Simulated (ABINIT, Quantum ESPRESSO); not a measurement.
An ABINIT input for a self-consistent single point of InP (P1, 2 atoms in the cell) (DFT, PBE, plane waves, PAW (JTH v2.0 PBE PAW)):

```
# InP, JTH v2.0 PBE PAW
pp_dirpath "./"
pseudos "In.GGA_PBE-JTH.xml, P.GGA_PBE-JTH.xml"
acell 4.1747230808 4.1747230808 4.1747230808 Angstrom
rprim
         0.0000000000    0.7071067812    0.7071067812
         0.7071067812    0.0000000000    0.7071067812
         0.7071067812    0.7071067812    0.0000000000
natom 2
ntypat 2
znucl 49 15
typat 1 2
xcart
        11.1509744727   11.1465730960   11.1451171272
         2.7950862191    2.7994875959    2.8009435646
ecut 21
pawecutdg 42
pawxcdev 0
ixc 11
occopt 3
tsmear 0.00183747
nband 14
kptopt 1
ngkpt 8 8 8
nshiftk 1
shiftk 0 0 0
nstep 80
tolvrs 1.0e-11
prtwf 0
prtden 0
prtvol 1
enunit 1
```

Q: Write the same calculation as an input for Quantum ESPRESSO.

A: One input that does it (others would too):

```fortran
&control
 calculation = 'scf'
 prefix = 'inp'
 outdir = './tmp'
 pseudo_dir = './'
 tprnfor = .true.
 tstress = .true.
/
&system
 ibrav = 0
 nat = 2
 ntyp = 2
 ecutwfc = 40
 ecutrho = 200
 occupations = 'smearing'
 smearing = 'fd'
 degauss = 0.0036749
/
&electrons
 conv_thr = 1e-10
 mixing_beta = 0.3
/
ATOMIC_SPECIES
In   114.8180  in_pbe_v1.4.uspp.F.UPF
P     30.9738  p_pbe_v1.5.uspp.F.UPF
ATOMIC_POSITIONS crystal
In   -0.0014460000   -0.0006570000   -0.0003960000
P     0.2514460000    0.2506570000    0.2503960000
K_POINTS automatic
8 8 8  0 0 0
CELL_PARAMETERS angstrom
   0.0000000000     2.9519750000     2.9519750000
   2.9519750000     0.0000000000     2.9519750000
   2.9519750000     2.9519750000     0.0000000000
```

Basis, cutoffs, solver keys and any potentials are the target program's own. This input uses DFT, PBE, plane waves, GBRV 1.5 ultrasoft (PBE) pseudopotentials.

The starting cell comes from a database of computed structures (which also holds hypothetical and non-ambient phases and stackings), without a prior relaxation at this level. Its atoms were displaced at random from the sites of space group no. 216.
